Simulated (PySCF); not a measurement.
Gas-phase reaction: 2 B(OH)₃ + 6 F ⇌ 2 BF₃.H₂O + H₂O + 3 O

Method: PySCF energies plus ideal-gas RRHO corrections (1 bar). † marks an energy on the PBE0/def2-TZVP geometry and frequencies; other levels use their own. CCSD(T) freezes the core. 6-31G* has spherical d functions here. Open shells (unrestricted): F (multiplicity 2), O (multiplicity 3); the rest are closed-shell singlets. Spin-orbit splitting is ignored; it lowers the true energy and changes the entropy of F, O. B3LYP is the form with VWN-RPA correlation. Adducts (BF₃.H₂O) have no counterpoise correction, and HF, PBE, BLYP, B3LYP and PBE0 lack dispersion. BF₃.H₂O: computed as isolated molecules; such fragments, hydroxides, amides, oligomers or adducts are transient or little studied in the gas. CCSD(T) isn't extrapolated to the basis-set limit.

```csv
level,"ΔH°(298 K), kJ"
B3LYP/6-31G*,-810
B3LYP/def2-TZVP†,(withheld)
BLYP/def2-TZVP†,-756
CCSD(T)/def2-SVP†,-764
HF/def2-TZVP†,-629
PBE/def2-SVP,(withheld)
PBE/def2-TZVP†,-771
PBE0/def2-SVP†,-766
LDA/def2-TZVP†,(withheld)
ωB97M-V/def2-TZVP†,-765
ωB97X-V/def2-TZVP†,(withheld)
```

Problem. What belongs in the gaps?

Solution. 
- B3LYP/def2-TZVP†, ΔH°(298 K), kJ: -745
- PBE/def2-SVP, ΔH°(298 K), kJ: -820
- LDA/def2-TZVP†, ΔH°(298 K), kJ: -923
- ωB97X-V/def2-TZVP†, ΔH°(298 K), kJ: -757
